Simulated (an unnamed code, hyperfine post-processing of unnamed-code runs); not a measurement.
# Na3Mn2SbO6: isotropic lines and sites in a paramagnetic 121Sb spectrum

Calculated values: DFT, PBEsol+U, plane-wave PAW, default files (PAW set soft_2), collinear spin, scalar-relativistic (unnamed code), contact and point-dipole shifts scaled to 320 K with Θ = 0 K (a pure Curie law); spin-only moments, above the ordering temperature.

```
Sb Mn Na O
1.0
     2.74493   -4.74205    0.00000
     2.74493    4.74205    0.00000
    -1.85791    0.00000    5.40024
Sb Mn Na O
1 2 3 6
Direct
  0.00000 0.00000 0.00000
  0.66652 0.33348 0.00000
  0.33348 0.66652 0.00000
  0.82960 0.17040 0.50000
  0.17040 0.82960 0.50000
  0.50000 0.50000 0.50000
  0.23622 0.23622 0.79271
  0.76378 0.76378 0.20729
  0.62299 0.93021 0.78985
  0.06979 0.37701 0.21015
  0.37701 0.06979 0.21015
  0.93021 0.62299 0.78985
```

121Sb MAS at 7.05 T (72.3 MHz), 20 kHz, 320 K; contact and dipolar shift alone, no orbital or quadrupolar part; lines under 1.5 % of the strongest are left out. NMR lines, with heights relative to the strongest:

```tsv
position (ppm)	intensity
138234.2	3.4
138510.8	7.4
138787.4	14
139064.0	21
139340.7	26
139617.3	24
139893.9	21
140170.5	15
140447.1	31
140723.8	19
141000.4	28
141277.0	27
141553.6	22
141830.3	31
142106.9	43
142383.5	29
142660.1	19
142936.7	46
143213.4	69
143490.0	100
143766.6	88
144043.2	35
144319.9	9.5
144596.5	3.0
```

Q: Find the isotropic shifts among the lines and assign them to the Sb sites.

Sidebands are spaced by 277 ppm (the spinning rate over the resonance of 72.3 MHz). An isotropic line need not be the tallest: it is the area-weighted centre of its own family of sidebands, and the one that stays put when the rate is changed. Isotropic shifts: 142107 ppm for atom 1 (6 Mn through links of 96° (12)), reduced anisotropy -3673 ppm.

Measured cost of this study's runs, whether or not they are used above (unnamed code, Na3Mn2SbO6, 12 atoms), all on 4 threads of Arm Neoverse V2, shared host:

| run | level | k-mesh | cutoff | runs | wall time |
| --- | --- | --- | --- | --- | --- |
| relaxation of atoms and fields at the nuclei | PBEsol+U, spin-polarised | 5×5×4 | 420 eV | 1 | 39 s |
| SCF and fields at the nuclei | PBEsol+U, spin-polarised | 5×5×5 | 420 eV | 2 | 19 to 26 s each |
| SCF and fields at the nuclei | r2SCAN, spin-polarised | 5×5×5 | 500 eV | 1 | 33 s |
| SCF and fields at the nuclei | r2SCAN+U, spin-polarised | 5×5×5 | 500 eV | 1 | 32 s |
| SCF and fields at the nuclei | PBE0, spin-polarised | 4×4×3 | 420 eV | 1 | 90 s |

[Logs are printed without paths, hosts, clocks, repeated set-up lines and the standing remarks that a program may print on its own settings, such as how far it seeks lower states.]

[Hosts, paths, dates, database ids (printed as entryN), source tags and the programs' standing remarks are cut or masked in the printed files.]
